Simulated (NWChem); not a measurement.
Isomers of CH5NOSi2, each optimised at B3LYP/6-31G* with NWChem, gas phase unless a solvent is named. Flexible species stand in one conformer each, which need not be the lowest. Pople sets run with spherical d functions. Relative energies count from the lowest isomer at each level and are electronic, without zero-point energy, on those geometries. Shieldings are non-relativistic GIAO values without spin-orbit effects.

A: N#CO[SiH2][SiH3]
B: O=C=N[SiH2][SiH3]
C: N1=C[SiH2][Si@H]1O
D: [SiH3][Si@H]1N=CO1

```json
[
 {"quantity": "relative energy, B3LYP/6-31G* (kcal/mol)", "A": "27.9", "B": "0.0", "C": "20.4", "D": "21.7"},
 {"quantity": "relative energy, B3LYP/def2-TZVP (kcal/mol)", "A": "27.6", "B": "0.0", "C": "15.2", "D": "21.9"},
 {"quantity": "dipole (D), B3LYP/6-31G*", "A": "4.61", "B": "2.25", "C": "1.06", "D": "1.49"},
 {"quantity": "SMD solvation free energy in toluene, B3LYP/6-31G* (kcal/mol)", "A": "-1.9", "B": "-1.3", "C": "-3.1", "D": "-2.7"},
 {"quantity": "13C shift against tetramethylsilane, B3LYP/6-31G* (ppm)", "A": "97.5", "B": "112.3", "C": "197.4", "D": "164.7"}
]
```
